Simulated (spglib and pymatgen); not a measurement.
# Sr₄LiCu(CO₅)₂ in I-42m

Space group I-42m (No. 121); a = b = 5.577 Å, c = 14.831 Å, α = β = γ = 90.00°

```
atom  site  symmetry       x       y       z
----  ----  --------  ------  ------  ------
Li      2a      -42m  0.0000  0.0000  0.0000
Sr      8h       2..  0.0000  0.5000  0.1135
Cu      2b      -42m  0.0000  0.0000  0.5000
C       4e      2.mm  0.0000  0.0000  0.2367
O       8i       ..m  0.2349  0.2349  0.4984
O       8i       ..m  0.3562  0.3562  0.2209
O       4e      2.mm  0.0000  0.0000  0.1483
```

### Question
Generate every atomic position in the conventional cell.

### Answer
36 atoms, in fractional coordinates:

| atom | x | y | z |
|---|---|---|---|
| Li | 0.0000 | 0.0000 | 0.0000 |
| Li | 0.5000 | 0.5000 | 0.5000 |
| Sr | 0.0000 | 0.5000 | 0.1135 |
| Sr | 0.0000 | 0.5000 | 0.3865 |
| Sr | 0.0000 | 0.5000 | 0.6135 |
| Sr | 0.0000 | 0.5000 | 0.8865 |
| Sr | 0.5000 | 0.0000 | 0.1135 |
| Sr | 0.5000 | 0.0000 | 0.3865 |
| Sr | 0.5000 | 0.0000 | 0.6135 |
| Sr | 0.5000 | 0.0000 | 0.8865 |
| Cu | 0.0000 | 0.0000 | 0.5000 |
| Cu | 0.5000 | 0.5000 | 0.0000 |
| C | 0.0000 | 0.0000 | 0.2367 |
| C | 0.0000 | 0.0000 | 0.7633 |
| C | 0.5000 | 0.5000 | 0.2633 |
| C | 0.5000 | 0.5000 | 0.7367 |
| O | 0.2349 | 0.2349 | 0.4984 |
| O | 0.2349 | 0.7651 | 0.5016 |
| O | 0.2651 | 0.2651 | 0.9984 |
| O | 0.2651 | 0.7349 | 0.0016 |
| O | 0.7349 | 0.2651 | 0.0016 |
| O | 0.7349 | 0.7349 | 0.9984 |
| O | 0.7651 | 0.2349 | 0.5016 |
| O | 0.7651 | 0.7651 | 0.4984 |
| O | 0.1438 | 0.1438 | 0.7209 |
| O | 0.1438 | 0.8562 | 0.2791 |
| O | 0.3562 | 0.3562 | 0.2209 |
| O | 0.3562 | 0.6438 | 0.7791 |
| O | 0.6438 | 0.3562 | 0.7791 |
| O | 0.6438 | 0.6438 | 0.2209 |
| O | 0.8562 | 0.1438 | 0.2791 |
| O | 0.8562 | 0.8562 | 0.7209 |
| O | 0.0000 | 0.0000 | 0.1483 |
| O | 0.0000 | 0.0000 | 0.8517 |
| O | 0.5000 | 0.5000 | 0.3517 |
| O | 0.5000 | 0.5000 | 0.6483 |

The structure is the DFT-relaxed one (GGA, GGA+U or r2SCAN) of Materials Project entry mp-753353. Analysis: spglib and pymatgen, 0.01 Å.
